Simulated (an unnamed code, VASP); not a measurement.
# Cross-check of BiPbIO2 between VASP and the unnamed code, part 2 of 3

Aim: how closely do two programs agree when they are given the same cell, functional and k mesh?

VASP 6.6.1 and the unnamed code.

So far: The starting structure; the unnamed code: band structure, LDA.

## Step 3: VASP: band structure, LDA

Level of this step: LDA; plane waves and PAW (Bi_d, Pb_d, I, O) (VASP).

The same cell, functional (in two slightly different forms), mesh and smearing now go to VASP, with its own data sets and cutoff.

Lines of VASP's logs that name or quote its potential files are left out.

INCAR

```
SYSTEM = BiPbIO2
PREC = Accurate
ENCUT = 520
EDIFF = 1E-06
NELM = 100
ISMEAR = 0
SIGMA = 0.02
LREAL = .FALSE.
ALGO = Normal
GGA = CA
NBANDS = 39
LORBIT = 11
LWAVE = .FALSE.
LCHARG = .FALSE.
KPAR = 8
```

POSCAR

```
BiPbIO2
1.0
   -2.0367310000      2.0367310000      6.9416400000
    2.0367310000     -2.0367310000      6.9416400000
    2.0367310000      2.0367310000     -6.9416400000
Bi Pb I O
1 1 1 2
Direct
    0.3342220000      0.3342220000      0.0000000000
    0.6595680000      0.6595680000      0.0000000000
    0.9933470000      0.9933470000      0.0000000000
    0.7564310000      0.2564310000      0.5000000000
    0.2564310000      0.7564310000      0.5000000000
```

KPOINTS

```
Automatic mesh
0
Gamma
5 5 5
0 0 0
```

KPOINTS_OPT

```
Line mode
16
Line-mode
Reciprocal
  0.00000000   0.00000000   0.00000000 GAMMA
 -0.50000000   0.50000000   0.00000000 X

 -0.50000000   0.50000000   0.00000000 X
 -0.50000000   0.50000000  -0.04304405 Y

 -0.50000000   0.50000000  -0.04304405 Y
 -0.27152203   0.27152203  -0.27152203 S

 -0.27152203   0.27152203  -0.27152203 S
  0.00000000   0.00000000   0.00000000 GAMMA

  0.00000000   0.00000000   0.00000000 GAMMA
  0.50000000   0.50000000  -0.50000000 Z

  0.50000000   0.50000000  -0.50000000 Z
  0.27152203   0.72847797  -0.72847797 S1

  0.27152203   0.72847797  -0.72847797 S1
  0.00000000   0.50000000  -0.50000000 N

  0.00000000   0.50000000  -0.50000000 N
 -0.25000000   0.75000000  -0.25000000 P

 -0.25000000   0.75000000  -0.25000000 P
  0.04304405   0.95695595  -0.50000000 Y1

  0.04304405   0.95695595  -0.50000000 Y1
  0.50000000   0.50000000  -0.50000000 Z

 -0.50000000   0.50000000   0.00000000 X
 -0.25000000   0.75000000  -0.25000000 P
```

Potentials, in the order of the species: Bi_d, Pb_d, I and O (PBE family, release 64).

On the command line:

```console
$ mpirun -np 8 vasp_std
```

Numbers of over 12 decimals in the logs are rounded to 6 here.

The log of the run:

```text
[banner, memory and clock lines left out]
running    8 mpi-ranks, on    1 nodes
 distrk:  each k-point on    1 cores,    8 groups
 distr:  one band on    1 cores,    1 groups

 POSCAR found type information on POSCAR BiPbI O
 POSCAR found :  4 types and       5 ions
|                                                                             |
|           W    W    AA    RRRRR   N    N  II  N    N   GGGG   !!!           |
|           W    W   A  A   R    R  NN   N  II  NN   N  G    G  !!!           |
|           W    W  A    A  R    R  N N  N  II  N N  N  G       !!!           |
|           W WW W  AAAAAA  RRRRR   N  N N  II  N  N N  G  GGG   !            |
|           WW  WW  A    A  R   R   N   NN  II  N   NN  G    G                |
|           W    W  A    A  R    R  N    N  II  N    N   GGGG   !!!           |
|                                                                             |
|     For optimal performance we recommend to set                             |
|       NCORE = 2 up to number-of-cores-per-socket                            |
|     NCORE specifies how many cores store one orbital (NPAR=cpu/NCORE).      |
|     This setting can greatly improve the performance of VASP for DFT.       |
|     The default, NCORE=1 might be grossly inefficient on modern             |
|     multi-core architectures or massively parallel machines. Do your        |
|     Unfortunately you need to use the default for GW and RPA                |
|     calculations (for HF NCORE is supported but not extensively tested      |
|     yet).                                                                   |
|                                                                             |

|                                                                             |
|               ----> ADVICE to this user running VASP <----                  |
|                                                                             |
|     You enforced a specific xc type in the INCAR file but a different       |
|     [... a line on the potential file left out ...]
|     I HOPE YOU KNOW WHAT YOU ARE DOING!                                     |
|                                                                             |

 LDA part: xc-table for (Slater(with rela. corr.)+CA(PZ))
 , standard interpolation
 POSCAR, INCAR and KPOINTS ok, starting setup
 FFT: planning ... GRIDC
 FFT: planning ... GRID_SOFT
 FFT: planning ... GRID
 WAVECAR not read
 entering main loop
       N       E                     dE             d eps       ncg     rms          rms(c)
DAV:   1     0.537984765358E+03    0.53798E+03   -0.22041E+04  1404   0.135E+03
DAV:   2     0.433935237953E+02   -0.49459E+03   -0.45573E+03  1419   0.395E+02
DAV:   3    -0.282548865623E+02   -0.71648E+02   -0.68757E+02  1734   0.157E+02
DAV:   4    -0.318923464523E+02   -0.36375E+01   -0.36169E+01  1688   0.372E+01
DAV:   5    -0.320487405408E+02   -0.15639E+00   -0.15637E+00  1970   0.808E+00    0.115E+01
DAV:   6    -0.282095212842E+02    0.38392E+01   -0.10893E+01  2120   0.384E+01    0.593E+00
DAV:   7    -0.279277150370E+02    0.28181E+00   -0.23326E+00  1832   0.943E+00    0.273E+00
DAV:   8    -0.278842890569E+02    0.43426E-01   -0.60525E-01  1637   0.359E+00    0.888E-01
DAV:   9    -0.278704893767E+02    0.13800E-01   -0.16412E-02  2184   0.140E+00    0.302E-01
DAV:  10    -0.278710533618E+02   -0.56399E-03   -0.71163E-03  1922   0.734E-01    0.143E-01
DAV:  11    -0.278708524619E+02    0.20090E-03   -0.83097E-04  2296   0.217E-01    0.368E-02
DAV:  12    -0.278708642061E+02   -0.11744E-04   -0.16701E-04  1812   0.714E-02    0.270E-02
DAV:  13    -0.278708590296E+02    0.51765E-05   -0.25598E-05  2050   0.283E-02    0.615E-03
DAV:  14    -0.278708592173E+02   -0.18763E-06   -0.10109E-06  1133   0.690E-03
   1 F= -.27870859E+02 E0= -.27870859E+02  d E =-.117940E-16
 Start KPOINTS_OPT (optional k-point list driver)
k-point batch [1-18\176]
       N       E                     dE             ncg
DAV:   1     0.420585878597E+04   -0.13878E+05     1418
DAV:   2    -0.447771880877E+04   -0.86836E+04     1434
DAV:   3    -0.570750327136E+04   -0.12298E+04     1699
DAV:   4    -0.577065692970E+04   -0.63154E+02     1649
DAV:   5    -0.577332568108E+04   -0.26688E+01     2084
DAV:   6    -0.577338380778E+04   -0.58127E-01     1833
DAV:   7    -0.577338528888E+04   -0.14811E-02     2076
DAV:   8    -0.577338531774E+04   -0.28853E-04     1785
DAV:   9    -0.577338531835E+04   -0.60916E-06     1109
[...]
k-point batch [163-176\176]
       N       E                     dE             ncg
DAV:   1     0.719856960516E+04   -0.20481E+05     1092
DAV:   2     0.578504143082E+03   -0.66201E+04     1108
DAV:   3    -0.360336770146E+03   -0.93884E+03     1365
DAV:   4    -0.406352054064E+03   -0.46015E+02     1288
DAV:   5    -0.408349589605E+03   -0.19975E+01     1650
DAV:   6    -0.408393329672E+03   -0.43740E-01     1392
DAV:   7    -0.408394289755E+03   -0.96008E-03     1642
DAV:   8    -0.408394314282E+03   -0.24527E-04     1376
DAV:   9    -0.408394314759E+03   -0.47693E-06      842
```

Hardware: 8 MPI ranks of AMD EPYC 7R43 (Zen 3), shared host.

Parts of OUTCAR (step 3):

```text
ion  position               nearest neighbor table
   1  0.334  0.334  0.000-   4 2.31   5 2.31   5 2.31   4 2.31   3 3.63   3 3.63   3 3.63   3 3.63
                             2 3.77   2 3.77   2 3.77   2 3.77
   2  0.660  0.660  0.000-   4 2.44   5 2.44   5 2.44   4 2.44   3 3.69   3 3.69   3 3.69   3 3.69
                             1 3.77   1 3.77   1 3.77   1 3.77
   3  0.993  0.993  0.000-   1 3.63   1 3.63   1 3.63   1 3.63   2 3.69   2 3.69   2 3.69   2 3.69

  LATTYP: Found a body centered tetragonal cell.
 ALAT       =     4.0734620000
 C/A-ratio  =     3.4082262213

 Subroutine GETGRP returns: Found  8 space group operations
 (whereof  8 operations were pure point group operations)

The static configuration has the point symmetry C_4v.

 Found     18 irreducible k-points:

   k-points           NKPTS =     18   k-points in BZ     NKDIM =     18   number of bands    NBANDS=     39

   dimension x,y,z NGX =    56 NGY =   56 NGZ =   56
   dimension x,y,z NGXF=   112 NGYF=  112 NGZF=  112

   ENCUT  =  520.0 eV  38.22 Ry    6.18 a.u.  13.97 13.97 13.97*2*pi/ulx,y,z

   NELECT =      48.0000    total number of electrons

 k-points in reciprocal lattice and weights: Automatic mesh
   0.00000000  0.00000000  0.00000000       0.008
   0.20000000  0.00000000  0.00000000       0.064
   0.40000000  0.00000000  0.00000000       0.064
   0.20000000  0.20000000  0.00000000       0.064
   0.40000000  0.20000000 -0.00000000       0.128
  -0.40000000  0.20000000  0.00000000       0.128
  -0.20000000  0.20000000  0.00000000       0.032
   0.40000000  0.40000000 -0.00000000       0.064
  -0.40000000  0.40000000  0.00000000       0.032
[...]
-0.40000000  0.40000000  0.40000000       0.032
  -0.40000000 -0.40000000  0.40000000       0.016

 average (electrostatic) potential at core
       1-105.7273       2 -91.1748       3 -89.8989       4 -69.3864       5 -69.3864

 E-fermi :   4.4584

 k-point     1 :       0.0000    0.0000    0.0000
  band No.  band energies     occupation
    ...
     20       2.8431      2.00000
     21       2.8431      2.00000
     22       3.8793      2.00000
     23       3.8900      2.00000
     24       3.8900      2.00000
     25       6.0323      0.00000
     26       8.7297      0.00000
     27       9.4235      0.00000
     28       9.4235      0.00000
     29      10.3699      0.00000
    ...

 k-point     2 :       0.2000    0.0000    0.0000
  band No.  band energies     occupation
    ...
     20       2.6088      2.00000
     21       3.0685      2.00000
     22       3.5699      2.00000
     23       4.0402      2.00000
     24       4.1023      2.00000
     25       6.9591      0.00000
     26       8.2385      0.00000
     27       8.8748      0.00000
     28       9.2920      0.00000
     29      10.0968      0.00000
    ...

 k-point     3 :       0.4000    0.0000    0.0000
  band No.  band energies     occupation
    ...
     20       2.0918      2.00000
     21       3.0824      2.00000
     22       3.4476      2.00000
     23       4.1548      2.00000
     24       4.3130      2.00000
     25       7.7657      0.00000
     26       8.2009      0.00000
     27       9.2404      0.00000
     28       9.2641      0.00000
     29       9.9217      0.00000
    ...

  Total       -4.0306876     -4.0306876     -3.3097825      0.0000000      0.0000000     -0.0000000
  in kB      -56.0660941    -56.0660941    -46.0384410      0.0000000      0.0000000     -0.0000000
  external PRESSURE =     -52.7235430 kB  Pullay stress =       0.0000000 kB

  energy-cutoff  :      520.00
  volume of cell :      115.18
      direct lattice vectors                 reciprocal lattice vectors
    -2.036731000  2.036731000  6.941640000     0.000000000  0.245491427  0.072029088
     2.036731000 -2.036731000  6.941640000     0.245491427  0.000000000  0.072029088
     2.036731000  2.036731000 -6.941640000     0.245491427  0.245491427  0.000000000

 POSITION                                       TOTAL-FORCE (eV/Angst)
 -----------------------------------------------------------------------------------
      0.00000      0.00000      4.64010         0.000000      0.000000     -0.529894
      0.00000      0.00000      9.15697        -0.000000     -0.000000      0.571085
      0.00000      0.00000     13.79091         0.000000      0.000000     -0.090007
     -0.00000      2.03673      3.56010         0.000000      0.000000      0.024408
      2.03673     -0.00000      3.56010         0.000000      0.000000      0.024408
 -----------------------------------------------------------------------------------
    total drift:                               -0.000000     -0.000000      0.000803

  FREE ENERGIE OF THE ION-ELECTRON SYSTEM (eV)
  ---------------------------------------------------
  free  energy   TOTEN  =       -27.8708592173 eV

  energy  without entropy=      -27.8708592173  energy(sigma->0) =      -27.87085922

 total charge
# of ion       s       p       d       tot
------------------------------------------
    1        1.609   0.905  10.011  12.526
    2        1.451   0.486   9.862  11.799
    3        1.511   2.762   0.010   4.282
    4        1.564   3.350   0.000   4.914
    5        1.564   3.350   0.000   4.914
--------------------------------------------------
tot          7.699  10.854  19.882  38.435

[... 3 further parts left out ...]
```

Spin-orbit coupling is off here; with elements this heavy it splits and shifts levels by tenths of an eV or more. The PAW data sets were made with PBE, though LDA sets exist; this is a small mismatch. At this level the cell is under a tension of 5.3 GPa, so at these settings it is away from equilibrium.

## Step 4: Differences

Known differences besides the potentials themselves: the two LDA forms differ slightly; the data sets hold 58 valence electrons in the unnamed code (default PAW (the set named soft_2) files) and 48 in VASP; the cutoff is 420 eV in the unnamed code and 520 eV in VASP; the unnamed code makes its cores anew for this functional, VASP keeps those of its PBE data sets; VASP's log shows a relativistic correction to its local exchange, the unnamed code's none. Total energies have different zeros and are not compared.

Both answers:

```tsv
quantity	unnamed code	VASP	difference
pressure (GPa)	-5.55	-5.27	-0.27
pressure without the unnamed code's Pulay correction (GPa)	-5.86	-5.27	-0.59
gap over the path points (eV)	1.663	1.652	+0.011
```

Forces (eV/Å; atoms numbered as in POSCAR):

```tsv
atom	unnamed code x, y, z	VASP x, y, z
Bi1	0.000, 0.000, -0.629	0.000, 0.000, -0.530
Pb2	0.000, 0.000, 0.629	0.000, 0.000, 0.571
I3	0.000, 0.000, -0.090	0.000, 0.000, -0.090
O4	0.000, 0.000, 0.045	0.000, 0.000, 0.024
O5	0.000, 0.000, 0.045	0.000, 0.000, 0.024
```

Levels at points of the path, from each program's valence-band top (eV; 4 filled, then empty):

```tsv
k (reciprocal lattice)	unnamed code	VASP
0.000 0.000 0.000	-1.51 -0.50 -0.48 -0.48 1.66 4.36 5.05	-1.54 -0.50 -0.49 -0.49 1.65 4.35 5.04
-0.200 0.200 0.000	-1.16 -0.95 -0.62 -0.24 2.58 3.91 4.27	-1.17 -0.96 -0.62 -0.24 2.57 3.90 4.25
-0.400 0.400 0.000	-1.53 -1.37 -0.84 -0.81 2.39 2.90 4.57	-1.55 -1.38 -0.85 -0.83 2.37 2.89 4.55
-0.500 0.500 -0.006	-1.66 -1.20 -0.92 -0.63 1.97 3.63 4.12	-1.68 -1.22 -0.93 -0.65 1.95 3.62 4.10
-0.500 0.500 -0.023	-1.66 -1.21 -0.94 -0.64 2.00 3.65 4.11	-1.68 -1.23 -0.95 -0.66 1.99 3.64 4.10
-0.500 0.500 -0.040	-1.65 -1.23 -0.99 -0.66 2.08 3.69 4.10	-1.66 -1.26 -1.00 -0.68 2.07 3.68 4.08
-0.439 0.439 -0.104	-1.47 -1.35 -1.23 -0.86 2.76 3.58 4.29	-1.49 -1.36 -1.24 -0.88 2.75 3.57 4.27
-0.348 0.348 -0.195	-1.45 -1.02 -0.59 -0.42 3.50 4.02 4.50	-1.47 -1.04 -0.60 -0.42 3.48 4.01 4.49
-0.272 0.272 -0.272	-1.61 -0.87 -0.14 -0.01 3.48 4.02 4.92	-1.63 -0.88 -0.14 -0.02 3.47 4.01 4.91
-0.163 0.163 -0.163	-1.06 -0.80 -0.40 -0.16 3.23 3.63 4.50	-1.08 -0.80 -0.40 -0.17 3.21 3.62 4.48
```

The forces differ by 30 meV/Å r.m.s., which is 15.0 % of the r.m.s. force of 0.20 eV/Å (both taken over all components). Among the levels compared at these points, filled levels agree within 25 meV and empty ones within 20 meV. The unnamed code's pressure holds a Pulay correction of 0.31 GPa; VASP's holds none.

## Step 5: Other set-ups

Further runs change the set-up of one program: the unnamed code's method, potentials or start, or VASP's data sets, cutoff or form of LDA. The table gives the unnamed code less VASP for each quantity, since a change that brings one quantity closer may part another.

```tsv
run	r.m.s. force difference (meV/Å)	pressure (GPa)	gap over the path points (eV)	pressure without the unnamed code's Pulay correction (GPa)
as above	30	-0.27	0.011	-0.59
cores kept as stored	30	-0.26	0.011	-0.55
The unnamed code's larger PAW set (cutoff 900 eV)	28	-0.22	0.016	
norm-conserving potentials (cutoff 1143 eV)	38	-0.27	0.0059
```

Wall times of the further runs, in the table's order: the unnamed code 14 s, the unnamed code 46 s and the unnamed code 46 s, on 2 threads of Arm Neoverse N1, shared host.

## Step 6: VASP: band structure, PBEsol

Levels along a path test the potential and the projectors away from the mesh points.

Edit INCAR of step 3 so:

```diff
@@ -9,3 +9,3 @@
 ALGO = Normal
-GGA = CA
+GGA = PS
 NBANDS = 39
```

POSCAR is that of step 3.

KPOINTS is that of step 3.

KPOINTS_OPT is that of step 3.

On the command line:

```console
$ mpirun -np 8 vasp_std
```

The log of the run:

```text
[banner, memory and clock lines left out]
running    8 mpi-ranks, on    1 nodes
[...]
[... a notice as in an earlier step ...]

 [... a notice as in an earlier step ...]

 LDA part: xc-table for (Slater+PW92), standard interpolation
 POSCAR, INCAR and KPOINTS ok, starting setup
[...]
entering main loop
       N       E                     dE             d eps       ncg     rms          rms(c)
DAV:   1     0.538771583104E+03    0.53877E+03   -0.22093E+04  1404   0.135E+03
DAV:   2     0.453609129182E+02   -0.49341E+03   -0.45470E+03  1426   0.397E+02
DAV:   3    -0.263282511737E+02   -0.71689E+02   -0.68872E+02  1718   0.157E+02
DAV:   4    -0.299331748847E+02   -0.36049E+01   -0.35847E+01  1681   0.372E+01
[...]
DAV:  12    -0.260367210305E+02   -0.13973E-04   -0.16948E-04  1789   0.807E-02    0.281E-02
DAV:  13    -0.260367196385E+02    0.13920E-05   -0.26885E-05  2065   0.275E-02    0.755E-03
DAV:  14    -0.260367199912E+02   -0.35264E-06   -0.14704E-06  1324   0.960E-03
   1 F= -.26036720E+02 E0= -.26036720E+02  d E =-.842602E-12
 Start KPOINTS_OPT (optional k-point list driver)
k-point batch [1-18\176]
       N       E                     dE             ncg
DAV:   1     0.430863350693E+04   -0.13776E+05     1418
DAV:   2    -0.436455779778E+04   -0.86732E+04     1434
DAV:   3    -0.559617820648E+04   -0.12316E+04     1692
DAV:   4    -0.565902584844E+04   -0.62848E+02     1657
DAV:   5    -0.566163750306E+04   -0.26117E+01     2052
DAV:   6    -0.566170318335E+04   -0.65680E-01     1817
DAV:   7    -0.566170574802E+04   -0.25647E-02     2100
DAV:   8    -0.566170577677E+04   -0.28752E-04     1769
DAV:   9    -0.566170577740E+04   -0.62966E-06     1108
[...]
k-point batch [163-176\176]
       N       E                     dE             ncg
DAV:   1     0.728006721713E+04   -0.20400E+05     1092
DAV:   2     0.666227947210E+03   -0.66138E+04     1108
DAV:   3    -0.273344319186E+03   -0.93957E+03     1357
DAV:   4    -0.319002473751E+03   -0.45658E+02     1288
DAV:   5    -0.320955982439E+03   -0.19535E+01     1642
DAV:   6    -0.320998000197E+03   -0.42018E-01     1384
DAV:   7    -0.320999561208E+03   -0.15610E-02     1650
DAV:   8    -0.320999584970E+03   -0.23762E-04     1376
DAV:   9    -0.320999585501E+03   -0.53154E-06      834
```

OUTCAR, selected parts (step 6):

```text
  Total       -2.5036455     -2.5036455     -2.0405994      0.0000000      0.0000000     -0.0000000
  in kB      -34.8252302    -34.8252302    -28.3843474      0.0000000      0.0000000     -0.0000000
  external PRESSURE =     -32.6782692 kB  Pullay stress =       0.0000000 kB

 POSITION                                       TOTAL-FORCE (eV/Angst)
 -----------------------------------------------------------------------------------
      0.00000      0.00000      4.64010         0.000000      0.000000     -0.333730
      0.00000      0.00000      9.15697         0.000000      0.000000      0.369763
      0.00000      0.00000     13.79091        -0.000000     -0.000000     -0.083752
     -0.00000      2.03673      3.56010        -0.000000     -0.000000      0.023860
      2.03673     -0.00000      3.56010        -0.000000     -0.000000      0.023860
 -----------------------------------------------------------------------------------
    total drift:                               -0.000000     -0.000000      0.000374

  FREE ENERGIE OF THE ION-ELECTRON SYSTEM (eV)
  ---------------------------------------------------
  free  energy   TOTEN  =       -26.0367199912 eV

  energy  without entropy=      -26.0367199912  energy(sigma->0) =      -26.03671999

[... 2 parts as in an earlier step ...]

[... 1 further part left out ...]
[key lines of the parts left out:]
E-fermi :   4.6134
```

At this level the cell is under a tension of 3.3 GPa, so at these settings it is away from equilibrium.

[end of part 2 of 3]

[Lines on the potential files, build, host, timing and source positions are cut from VASP's logs without a mark.]

[Logs are printed without paths, hosts, clocks, repeated set-up lines and the standing remarks that a program may print on its own settings, such as how far it seeks lower states.]

[Hosts, paths, dates, database ids (printed as entryN), source tags and the programs' standing remarks are cut or masked in the printed files.]

[VASP's PBE data sets in a run with another functional are called a small mismatch above; for pressures it isn't always small: they can move by 1 GPa and more.]
